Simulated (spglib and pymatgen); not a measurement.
**Sr$_{5}$(InBi$_{3}$)$_{2}$: a form to analyse**

The cell below is in an arbitrary setting: basis, origin, orientation and order of atoms are not standard.

```cif
data_Bi12In4Sr10
_chemical_formula_sum 'Bi12 In4 Sr10'
_space_group_name_H-M_alt 'P 1'
_space_group_IT_number 1
_cell_length_a 4.78177
_cell_length_b 26.60754
_cell_length_c 25.40088
_cell_angle_alpha 162.679
_cell_angle_beta 100.851
_cell_angle_gamma 79.647
loop_
_space_group_symop_operation_xyz
  'x, y, z'
loop_
_atom_site_label
_atom_site_type_symbol
_atom_site_fract_x
_atom_site_fract_y
_atom_site_fract_z
_atom_site_occupancy
Bi1 Bi 0.46002 0.44248 0.66116 1
Bi2 Bi 0.63604 0.88852 0.78322 1
Bi3 Bi 0.96002 0.91336 0.63204 1
Bi4 Bi 0.58314 0.94248 0.28428 1
Bi5 Bi 0.77446 0.73289 0.26601 1
Bi6 Bi 0.08314 0.41336 0.25516 1
Bi7 Bi 0.26870 0.23289 0.26025 1
Bi8 Bi 0.27446 0.62295 0.65607 1
Bi9 Bi 0.76870 0.12295 0.65031 1
Bi10 Bi 0.13604 0.46732 0.86202 1
Bi11 Bi 0.90712 0.96732 0.13310 1
Bi12 Bi 0.40712 0.38852 0.05430 1
In1 In 0.15118 0.10667 0.01651 1
In2 In 0.65118 0.24917 0.65901 1
In3 In 0.89198 0.60667 0.25731 1
In4 In 0.39198 0.74917 0.89981 1
Sr1 Sr 0.77158 0.92792 0.95816 1
Sr2 Sr 0.18255 0.89213 0.33334 1
Sr3 Sr 0.51700 0.65364 0.42930 1
Sr4 Sr 0.01700 0.70220 0.97786 1
Sr5 Sr 0.36061 0.96371 0.58298 1
Sr6 Sr 0.68255 0.46371 0.40492 1
Sr7 Sr 0.52616 0.15364 0.93846 1
Sr8 Sr 0.02616 0.20220 0.48702 1
Sr9 Sr 0.86061 0.39213 0.51140 1
Sr10 Sr 0.27158 0.42792 0.95816 1
```

Determine the space group and list the independent atoms.

Orthorhombic, point group mmm, Pearson symbol oP26; the primitive cell holds 26 atoms. Sites, in one of the equivalent choices of origin:

Space group Pbam (No. 55); a = 7.922 Å, b = 24.947 Å, c = 4.782 Å, α = β = γ = 90.00°

```json
[
 {"atom": "Sr", "site": "2b", "symmetry": "..2/m", "x": "0.5000", "y": "0.5000", "z": "0.5000"},
 {"atom": "Sr", "site": "4h", "symmetry": "..m", "x": "0.2743", "y": "0.2546", "z": "0.5000"},
 {"atom": "Sr", "site": "4h", "symmetry": "..m", "x": "0.4642", "y": "0.0890", "z": "0.5000"},
 {"atom": "In", "site": "4g", "symmetry": "..m", "x": "0.3213", "y": "0.3796", "z": "0.0000"},
 {"atom": "Bi", "site": "4h", "symmetry": "..m", "x": "0.0394", "y": "0.1355", "z": "0.5000"},
 {"atom": "Bi", "site": "4g", "symmetry": "..m", "x": "0.1950", "y": "0.4971", "z": "0.0000"},
 {"atom": "Bi", "site": "4g", "symmetry": "..m", "x": "0.0146", "y": "0.3116", "z": "0.0000"}
]
```

Coordinates from mp-640825 of the Materials Project (computed, not measured). By spglib and pymatgen, symprec 0.01 Å.
